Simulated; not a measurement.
Unnamed-code run on PdIn (P4mm, 2 atoms in the cell): self-consistent single point.

Method of the run: PBE (plane waves, PAW; the unnamed code).

The change in words: lattice scaled by 0.98; basis.ecutwfc: 420 eV → 505 eV. Reference geometry:
```xyz
2
Lattice="3.2597 0.0000 0.0000 0.0000 3.2597 0.0000 0.0000 0.0000 3.2597" Properties=species:S:1:pos:R:3 pbc="T T T"
In     1.6299     1.6299     1.6799
Pd     0.0000     0.0000     0.0000
```

Reference input (self-consistent single point, DFT, PBE, plane waves, default PAW files): basis.ecutwfc = 420 eV; kpoints.mp_grid.grid = 10 10 10; hamiltonian.xc = pbe; hamiltonian.pseudopotentials = {kind: paw} (the program's default PAW files); scf.occupations.method = gaussian; scf.occupations.width = 0.1 eV. This run's input differs from it in these lines:

Input for the unnamed code:
```diff
@@ -3,5 +3,5 @@
   lattice:
-    - [3.259750, 0.000000, 0.000000]
-    - [0.000000, 3.259750, 0.000000]
-    - [0.000000, 0.000000, 3.259750]
+    - [3.194555, 0.000000, 0.000000]
+    - [0.000000, 3.194555, 0.000000]
+    - [0.000000, 0.000000, 3.194555]
   atoms:
@@ -10,3 +10,3 @@
 basis:
-  ecutwfc: 420.0
+  ecutwfc: 505.0
 kpoints:
```

Output (repeated stretches shortened):

```
SCF iter   1: F=—  HF=-12571.516357 eV  |F-HF|=—  |Δ(HF+E_count)|=         —  Δρ=1.58e-3  dr2=5.76e-4  ethr=1.77e-3  ⟨swp⟩=5.5  Hψ=11734  notcnv=0
all-band conjugate gradients solve this SCF's bands
preconditioner: auto → none
SCF iter   2: F=—  HF=-12571.516820 eV  |F-HF|=—  |Δ(HF+E_count)|=   4.63e-4  Δρ=1.01e-3  dr2=3.23e-4  ethr=1.86e-6  ⟨swp⟩=2.5  Hψ=5005  notcnv=0
SCF iter   3: F=—  HF=-12571.516805 eV  |F-HF|=—  |Δ(HF+E_count)|=   1.53e-5  Δρ=3.54e-4  dr2=2.92e-5  ethr=1.04e-6  ⟨swp⟩=2.0  Hψ=3212  notcnv=0
SCF iter   4: F=—  HF=-12571.516813 eV  |F-HF|=—  |Δ(HF+E_count)|=   8.41e-6  Δρ=5.38e-5  dr2=2.59e-7  ethr=9.42e-8  ⟨swp⟩=2.1  Hψ=3281  notcnv=0
iter 5 did not close the SCF: its close was put off for the readings that it lacked (scf_convergence_deferred on its scf_iter line)
SCF iter   5: F=-12571.516813 eV  HF=-12571.516813 eV  |F-HF|=5.57e-9  |Δ(HF+E_count)|=   4.40e-8  Δρ=6.38e-6  dr2=1.23e-8  ethr=8.34e-10  ⟨swp⟩=2.1  Hψ=3989  notcnv=0
SCF iter   6: F=-12571.516813 eV  HF=-12571.516813 eV  |F-HF|=2.77e-9  |Δ(HF+E_count)|=  2.00e-10  Δρ=3.06e-6  dr2=3.47e-9  ethr=3.96e-11  ⟨swp⟩=3.0  Hψ=9960  notcnv=0
SCF 1 converged in 6 iterations: F = -12571.516813 eV  dr2 = 3.47e-9
Free energy (F): -12571.516813 eV
Internal energy: -12571.511087 eV  (E = F + TS)
E sigma→0 (E₀):  -12571.513950 eV
Entropy (-TS):   -0.005727 eV (-2.863 meV/atom)
Fermi energy:    18.552454 eV
--- Forces (eV/Å), atoms counted from 1 ---
  atom   1  In     0.00000000     0.00000000    -0.29823800
  atom   2  Pd    -0.00000000     0.00000000     0.29833762
--- Stress (GPa, compression-positive) ---
       15.611675       0.000000       0.000000
        0.000000      15.611675       0.000000
        0.000000       0.000000      15.442646
  P = ⅓ Tr σ = 15.5553 GPa (155.553 kbar)
  The stress holds the Pulay correction. Without it, at fixed plane waves, as pw.x and ABINIT print it: P = 15.5269 GPa
```

The run converged in 6 iterations. Against the reference run the free energy goes up by 63.1 meV/atom, the pressure goes from 5.53 to 15.56 GPa and the largest force goes from 0.222 to 0.298 eV/Å.

The starting cell has typed, rounded lattice constants, without a prior relaxation at this level. Its lattice was rescaled by up to half a per cent. One atom was moved a little off its site on purpose. For this run, on top of that: lattice scaled by 0.98. Spin polarisation is off. The unnamed code's pressure includes its estimate of the finite-basis (Pulay) stress.
